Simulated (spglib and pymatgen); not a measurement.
A powder of NdCo9Si2 is tetragonal.

Simulated powder pattern, Cu Kα1, λ = 1.54056 Å (kinematic, ideal powder, no thermal factors, no anomalous dispersion; the 18 strongest lines at most, above 1 %, up to 2θ = 90°):

| 2θ (°) | I/Imax (%) |
|---|---|
| 26.04 | 17 |
| 31.17 | 15 |
| 31.37 | 17 |
| 36.40 | 27 |
| 41.05 | 14 |
| 41.21 | 100 |
| 41.73 | 74 |
| 44.31 | 27 |
| 47.45 | 17 |
| 49.26 | 32 |
| 51.28 | 18 |
| 52.99 | 9.1 |
| 55.72 | 11 |
| 63.27 | 11 |
| 63.39 | 14 |
| 69.62 | 8.4 |
| 75.82 | 25 |
| 85.09 | 8.0 |

Assign Miller indices and find the cell.

Centring I, a = b = 9.6720 Å, c = 6.2686 Å, α = β = γ = 90.00°. Lines: 26.04° (220), 31.17° (301), 31.37° (112), 36.40° (321), 41.05° (411), 41.21° (312), 41.73° (420), 44.31° (103), 47.45° (402), 49.26° (501)+(431), 51.28° (422), 52.99° (521), 55.72° (323), 63.27° (541), 63.39° (532), 69.62° (701), 75.82° (552)+(712), 85.09° (534). The structure behind the pattern has space group I4₁/amd, origin choice 1 (No. 141); the lines alone need not fix it.

The structure is the DFT-relaxed one (GGA, GGA+U or r2SCAN) of Materials Project entry mp-1191853. Worked out with spglib and pymatgen to 0.01 Å.
